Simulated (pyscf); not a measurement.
Optimised with ωB97X-D3(BJ)/def2-SVP in PySCF.

List the bond dissociation enthalpies at 298 K of H₂N–Ti(Cl)(Cl)–Cl from ωB97M-D3(BJ)/def2-TZVP, from the weakest bond up.

N–Ti to NH₂• + [Cl–Ti(Cl)–Cl]•: 304.1 kJ/mol; Cl–Ti to [H₂N–Ti(Cl)–Cl]• + Cl•: 359.0 kJ/mol; H–N to [HN–Ti(Cl)(Cl)–Cl]• + H•: 472.3 kJ/mol. Ring and multiple bonds, and those that leave no two simple radicals, are not listed. The radicals are drawn with the spin at the cut bond; how far it spreads was not checked. Other isomers of [HN–Ti(Cl)(Cl)–Cl]•, [H₂N–Ti(Cl)–Cl]• were not searched in full and may lie lower. Left out: the spin-orbit lowering of Cl. Open-shell species with a d-block atom are single-reference here; other states, and whether the spin sits on metal or ligand, were not checked.
